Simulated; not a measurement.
CH2S, SMILES `C=S` (charge 0, multiplicity 1).

Cartesian coordinates (Å):
SMILES: S=C
```xyz
4

C     -0.1108    -0.0023     0.0029
S      1.4937     0.0308    -0.0357
H     -0.7104     0.9063     0.0203
H     -0.6726    -0.9348     0.0125
```
Charge 0, spin multiplicity 1.

The restricted HF start is unstable towards unrestricted orbitals.

Give the natural occupations of the active orbitals, the CASSCF energy and the corrected energy for frozen-core fic-MRCISD+Q@CASSCF(10e,9o)/cc-pVTZ // B3LYP-D3(BJ)/def2-TZVP run with an electronic-structure code.


```json
{
 "natural_occupations": "2.00, 1.98, 1.98, 1.97, 1.92, 0.08, 0.03, 0.02, 0.02",
 "CASSCF energy": "-436.6602 Ha",
 "corrected_energy": "-436.9323 Ha",
 "weight_of_the_reference": "0.914"
}
```
